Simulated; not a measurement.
A working input for a (001) slab of Tc (parent structure as set up here; 4 atoms in the cell) (DFT, PBEsol, plane waves, default PAW files made with PBE):

Input for the program:
```yaml
# Tc
crystal:
  lattice:
    - [2.737299, 0.000000, 0.000000]
    - [-1.368649, 2.370570, 0.000000]
    - [0.000000, 0.000000, 22.605400]
  atoms:
    - { symbol: Tc, position_ang: [0.000000, 0.000000, 14.605394] }
    - { symbol: Tc, position_ang: [0.000000, 0.000000, 10.201794] }
    - { symbol: Tc, position_ang: [-0.000001, 1.580381, 8.000006] }
    - { symbol: Tc, position_ang: [1.368651, 0.790189, 12.403606] }
basis:
  ecutwfc: 36.7 Ry
kpoints:
  mp_grid: { grid: [11, 11, 1] }
hamiltonian:
  xc: pbesol
  pseudopotentials: { kind: paw }
scf:
  occupations: { method: methfessel_paxton, width: 0.02 Ry }
output:
  forces: true
  eigenvalues: true
  stress: true
```

The run converged in 9 iterations: free energy E − TS (on the zero of these files) -21348.3063 eV; Fermi level (on the code's own zero) 5.77 eV; pressure averaged over the cell with its vacuum -6.69 GPa; largest force (vector length) 1.766 eV/Å. Each of these slips is then made, one at a time:

(1)
```diff
-  mp_grid: { grid: [11, 11, 1] }
+  mp_grid: { grid: [11, 11, 4] }
```

(2)
```diff
+  max_iter: 4
```

Question: How does each altered input end?

Answer: 
(1) K-points along the vacuum direction. The run converged in 9 iterations, and against the sound input the free energy stays essentially unchanged (within 1 meV/atom) and the largest force hardly changes (1.766 to 1.767 eV/Å).

(2) An iteration limit that is too low. The run ended unconverged after 4 iterations.
```
did not converge after 4 iterations: dr2 = 3.30e-2 (threshold 1.00e-7), under the density mixer `msr1`, which `scf.mixing.algorithm: auto` chose by the deck's other keys (type `scf.mixing.algorithm: msr1` to keep it); raise `scf.max_iter`, which need not help a stalled SCF, or adjust the mixing (`scf.mixing`) or, under a smearing, its width (`scf.o [...]
```

The starting cell was generated: these elements placed on a structure prototype, without a prior relaxation; it need not be a known phase or ordering of this composition. The slab is cut from that crystal, and its faces are unrelaxed. Spin polarisation is off. The two faces of this cut differ, and no dipole correction was used. In the base run, forces exceed 1 eV/Å. The cutoff lies below the one recommended for these files.

Left out of this page: 3 runs of the series outside the window shown, repeating another row's setting, or not comparable; 1 run of the series unsound by tests on forces, stress, charge or solver warnings; 1 run of the series stopped by limits of time or memory.
